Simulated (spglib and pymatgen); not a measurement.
Space group I4/mmm (No. 139); a = 3.8870 Å, b = 3.8870 Å, c = 9.4303 Å, α = 90.00°, β = 90.00°, γ = 90.00°

```json
[
 {"atom": "Lu", "site": "2a", "symmetry": "4/mmm", "x": "0.0000", "y": "0.0000", "z": "0.0000"},
 {"atom": "Si", "site": "4e", "symmetry": "4mm", "x": "0.0000", "y": "0.0000", "z": "0.3749"},
 {"atom": "Ni", "site": "4d", "symmetry": "-4m2", "x": "0.0000", "y": "0.5000", "z": "0.2500"}
]
```

All Ni atoms are moved by 0.15 Å along [001], the rest is kept.

Problem. What space group results, and how do the sites split?

Solution. Tetragonal, point group 4mm (order 8, from 16), Pearson symbol tI10. Geometry alone; nothing is said of energy. Sites in one of the equivalent settings:

Space group I4mm (No. 107); a = b = 3.887 Å, c = 9.430 Å, α = β = γ = 90.00°

```
atom  site  symmetry       x       y       z
----  ----  --------  ------  ------  ------
Lu      2a       4mm  0.0000  0.0000  0.0000
Si      2a       4mm  0.0000  0.0000  0.6251
Si      2a       4mm  0.0000  0.0000  0.3749
Ni      4b      2mm.  0.0000  0.5000  0.2659
```

Structure: Materials Project mp-12100, relaxed with DFT. (spglib and pymatgen; tolerance 0.01 Å.)
